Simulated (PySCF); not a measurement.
Gas-phase reaction: SnH2 + 2 Br2 → SnBr2 + 2 HBr

Method: PySCF energies plus ideal-gas RRHO corrections (1 bar). † marks an energy on the PBE0/def2-TZVP geometry and frequencies; other levels use their own. All species are closed-shell singlets. B3LYP is the form with VWN-RPA correlation. Sn: scalar-relativistic def2 core potential, no spin-orbit coupling. Br: all electrons, no relativistic terms. SnH2: computed as isolated molecules; such fragments, hydroxides, amides, oligomers or adducts are transient or little studied in the gas. The harmonic model lacks anharmonicity and excited electronic states, which grow with temperature; levels with a mode under 35 cm⁻¹ are left out. Soft modes under 120 cm⁻¹ make the harmonic entropy rough for SnBr2.

| level | ΔE electronic, kJ | ΔH°(298 K), kJ | ΔS°(298 K), J/K | ΔG°(1400 K), kJ |
|---|---|---|---|---|
| B3LYP/def2-TZVP† | -494 | -486 | 7 | -496 |
| BLYP/def2-TZVP† | -481 | -473 | 7 | -483 |
| M06-2X/def2-TZVP† | -517 | -509 | 7 | -519 |
| PBE/def2-SVP | -499 | -490 | 6 | -499 |
| PBE/def2-TZVP† | -490 | -482 | 7 | -492 |
| PBE0/def2-QZVP† | -502 | -494 | 7 | -504 |
| PBE0/def2-SVP† | -517 | -508 | 7 | -518 |
| r2SCAN/def2-TZVP† | -520 | -512 | 7 | -522 |
| LDA/def2-TZVP† | -503 | -495 | 7 | -505 |
| ωB97M-V/def2-TZVP† | -499 | -491 | 7 | -501 |
| ωB97X-V/def2-TZVP† | -501 | -493 | 7 | -503 |
ΔH° is lowest at r2SCAN/def2-TZVP† and highest at BLYP/def2-TZVP†. No reference value is set beside these.
